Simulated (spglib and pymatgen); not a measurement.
Space group P4/mmm (No. 123); a = b = 4.008 Å, c = 9.868 Å, α = β = γ = 90.00°

| atom | site | symmetry | x | y | z |
|---|---|---|---|---|---|
| K | 1d | 4/mmm | 0.5000 | 0.5000 | 0.5000 |
| Cu | 4i | 2mm. | 0.0000 | 0.5000 | 0.1620 |
| Se | 2g | 4mm | 0.0000 | 0.0000 | 0.3019 |
| Se | 1c | 4/mmm | 0.5000 | 0.5000 | 0.0000 |

**Question.** Compute the powder pattern for Cu Kα radiation (λ = 1.54184 Å).

**Answer.** Simulated powder pattern, Cu Kα, λ = 1.54184 Å (kinematic, ideal powder, no thermal factors, no anomalous dispersion; the 30 strongest lines at most, above 1 %, up to 2θ = 90°):

| 2θ (°) | d (Å) | I/Imax (%) | hkl |
|---|---|---|---|
| 8.96 | 9.868 | 87 | (001) |
| 17.98 | 4.934 | 19 | (002) |
| 23.97 | 3.713 | 18 | (101) |
| 27.11 | 3.289 | 4.7 | (003) |
| 28.70 | 3.111 | 88 | (102) |
| 32.88 | 2.724 | 25 | (111) |
| 35.30 | 2.543 | 7.1 | (103) |
| 36.57 | 2.457 | 10 | (112) |
| 42.09 | 2.147 | 100 | (113) |
| 43.06 | 2.101 | 2.8 | (104) |
| 45.25 | 2.004 | 62 | (200) |
| 46.23 | 1.964 | 6.9 | (201) |
| 48.95 | 1.861 | 34 | (114) |
| 49.07 | 1.857 | 5.5 | (202) |
| 51.62 | 1.771 | 11 | (105) |
| 51.84 | 1.764 | 4.6 | (211) |
| 54.47 | 1.685 | 27 | (212) |
| 55.91 | 1.645 | 11 | (006) |
| 56.85 | 1.620 | 9.5 | (115) |
| 58.66 | 1.574 | 3.0 | (213) |
| 65.92 | 1.417 | 19 | (220) |
| 66.31 | 1.410 | 3.7 | (007) |
| 71.05 | 1.327 | 8.6 | (215) |
| 73.43 | 1.290 | 5.5 | (302) |
| 74.66 | 1.271 | 17 | (206) |
| 75.65 | 1.257 | 3.6 | (311) |
| 81.37 | 1.183 | 27 | (313) |
| 81.68 | 1.179 | 4.6 | (108) |
| 83.92 | 1.153 | 7.5 | (207) |
| 86.29 | 1.127 | 12 | (314) |

Structure: Materials Project mp-10092, relaxed with DFT. Worked out with spglib and pymatgen to 0.01 Å.
